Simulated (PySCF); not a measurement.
Gas-phase reaction: WO2F2 + F2O = WOF4 + 2 O

Method: PySCF energies plus ideal-gas RRHO corrections (1 bar). † marks an energy on the PBE0/def2-TZVP geometry and frequencies. Open shells (unrestricted): O (multiplicity 3); the rest are closed-shell singlets. Spin-orbit splitting is ignored; it lowers the true energy and changes the entropy of O. B3LYP is the form with VWN-RPA correlation. W: scalar-relativistic def2 core potential, no spin-orbit coupling. WO2F2: computed as isolated molecules; such fragments, hydroxides, amides, oligomers or adducts are transient or little studied in the gas.

ωB97M-V/def2-TZVP† gives ΔH°(298 K) = 56 kJ.

Problem. What do B3LYP/def2-TZVP†, PBE/def2-TZVP†, BLYP/def2-TZVP† give?

Solution. B3LYP/def2-TZVP†: 62 kJ; PBE/def2-TZVP†: 177 kJ; BLYP/def2-TZVP†: 142 kJ. For scale, ΔH°(298 K) is 56 kJ at this level, 60 kJ at ωB97X-V/def2-TZVP†, and runs from -461 to 537 kJ over the 18 levels computed.
